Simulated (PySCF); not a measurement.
Constitutional and geometric isomers with formula C5H4. All species are isolated molecules in the gas phase. Strings in code marks are SMILES.

These are PySCF with PBE-D3(BJ)/def2-TZVP // PBE0-D3(BJ)/def2-TZVP values and carry that method's errors. All candidates: neutral, multiplicity 1. 

| Item | Value |
|---|---|
| HOMO–LUMO gap | 4.71 eV |
| dipole moment | 1.22 D |
| HOMO | -6.06 eV |

Task: Say which member has these values.
A. `C#CC1C=C1`
B. `C#CC1=CC1`
C. `C#CCC#C`
D. `C#CC=C=C`

Result: A, `C#CC1C=C1`. The others give `C#CC1=CC1`: 3.87 eV, 0.34 D, -5.94 eV; `C#CC=C=C`: 4.30 eV, 0.74 D, -5.98 eV; `C#CCC#C`: 6.15 eV, 0.58 D, -6.57 eV
